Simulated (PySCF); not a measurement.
Gas-phase reaction: 4 GaH(CH₃)₂ + C₄H₈ (isobutene) → 4 Ga(CH₃)₃

Energies from PySCF, thermal terms from the rigid-rotor harmonic-oscillator model, ideal gas at 1 bar. † marks an energy on the PBE0/def2-TZVP geometry and frequencies; other levels use their own. CCSD(T) freezes the core. 6-31G* has spherical d functions here. All species are closed-shell singlets. B3LYP is the form with VWN-RPA correlation. Ga: all electrons, no relativistic terms. Methyl groups turn as free rotors in GaH(CH₃)₂, Ga(CH₃)₃. GaH(CH₃)₂: computed as isolated molecules; such fragments, hydroxides, amides, oligomers or adducts are transient or little studied in the gas. CCSD(T) isn't extrapolated to the basis-set limit. The harmonic model lacks anharmonicity and excited electronic states, which grow with temperature; levels with a mode under 35 cm⁻¹ are left out. Internal rotation in C₄H₈ (isobutene) is treated as a harmonic vibration of one conformer, which makes the entropy rough.

ΔH° and ΔS° at 298 K: B3LYP/6-31G* -161 kJ, -145 J/K; B3LYP/def2-TZVP† -167 kJ, -144 J/K; CCSD(T)/def2-SVP† -155 kJ, -144 J/K; HF/def2-TZVP† -135 kJ, -144 J/K.

**Question.** With the heat capacities included, give log10 K (1 bar) at 600, 1200, 1400, 2000, 2500 K from B3LYP/6-31G*, B3LYP/def2-TZVP†, CCSD(T)/def2-SVP†, HF/def2-TZVP†.

**Answer.** 
```json
[
 {"T (K)": "600", "B3LYP/6-31G*": "6.5", "B3LYP/def2-TZVP†": "7.1", "CCSD(T)/def2-SVP†": "6.0", "HF/def2-TZVP†": "4.3"},
 {"T (K)": "1200", "B3LYP/6-31G*": "-0.5", "B3LYP/def2-TZVP†": "-0.2", "CCSD(T)/def2-SVP†": "-0.7", "HF/def2-TZVP†": "-1.6"},
 {"T (K)": "1400", "B3LYP/6-31G*": "-1.6", "B3LYP/def2-TZVP†": "-1.2", "CCSD(T)/def2-SVP†": "-1.7", "HF/def2-TZVP†": "-2.4"},
 {"T (K)": "2000", "B3LYP/6-31G*": "-3.5", "B3LYP/def2-TZVP†": "-3.2", "CCSD(T)/def2-SVP†": "-3.5", "HF/def2-TZVP†": "-4.0"},
 {"T (K)": "2500", "B3LYP/6-31G*": "-4.4", "B3LYP/def2-TZVP†": "-4.1", "CCSD(T)/def2-SVP†": "-4.3", "HF/def2-TZVP†": "-4.8"}
]
```
